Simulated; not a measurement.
DFT, PBE, support functions, the program's default PAW files: diamond-structure Si, atoms displaced (Si512), 512 atoms. Basis and mesh were picked for this test and aren't claimed converged.

```yaml
cell: 21.72, 21.72, 21.72 Å; 90, 90, 90°
task: single point
k mesh: 1×1×1
hamiltonian.xc: pbe
kind_of_files: paw
scf.occupations.method: fixed
support_functions_accuracy: medium
output.forces: true
memory maximum (--max-ram): 600GiB
accuracy: medium (default)
basis.precision: auto (default)
basis.xc_grid: 2 (default)
scf.eigensolver.kind: auto (default)
scf.mixing.algorithm: auto (default)
scf.mixing.preconditioner: auto (default)
scf.convergence.dr2_threshold: 6e-06 (default)
scf.lower_state_search: light (default)
k-points after symmetry: 1
bands_at_the_start: 1229
electrons: 2048
plane waves at Γ: 200477
cutoff (eV): 420
FFT grid: 150×150×150
symmetry_operations: 1
```

Machine: one whole node with four NVIDIA GB200 cards and two Grace (Neoverse V2) sockets of 72 cores, of which 136 in all may be used; each card has its host threads on the socket beside it.

Times are medians of repeated runs, from launch to exit, start-up of the cards included. No other job ran on the node; its own services took about 4 cores, and under one core (or 1.5 %) of those that a run was pinned to. Processes are pinned to neighbouring cores unless said otherwise. Build: release build for Arm (Neoverse V2), with CUDA, one process with threads. Other compilers and libraries give other times. Scratch files lie in a memory file system.

Started as
```bash
OMP_NUM_THREADS=32 DFT_TIMINGS=1 dft run --backend cuda --devices 1 --threads 32 --max-ram 600GiB --events-out run.ndjson --runs-dir run.runs --progress --plain run.yaml
```
(1 card, 32 host threads) it takes 3.1 s and 9 SCF iterations.

Question: Predict the time once the run is changed to 1 card, 4 host threads.

Answer: About 3.7 s (5 runs within 4 %): 1.2× as long. The largest move is in set-up and steps outside the phases: 0.86 s to 1.3 s. Change in the result: energy equal as printed, forces (largest component) equal as printed.

Keys are those of the program.
